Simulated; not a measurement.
C₂H₃ClO₂Si, SMILES C1=CO[SiH](O1)Cl.

Geometry: B3LYP-D3(BJ)/def2-SVP. The structure was generated by enumeration, and PubChem lists no compound with its InChIKey, so it may never have been made.

Two levels are set side by side: PBE/def2-SVPD and PBE0/def2-SVPD. Energy differences of separate SCF runs at the same geometry; the states with an electron removed or added have multiplicity 2 and 2. Differences are taken from unrounded values.

```tsv
quantity	PBE0
vertical ionisation energy (eV)	8.87
vertical singlet–triplet gap (eV)	3.97
```

**Question.** What does PBE give, and how far is it from PBE0? (Estimate from the structure and the level; the computed values follow.)

**Answer.** 
| quantity | PBE | PBE minus PBE0 |
|---|---|---|
| vertical ionisation energy (eV) | 8.72 | -0.15 |
| vertical singlet–triplet gap (eV) | 4.08 | 0.11 |
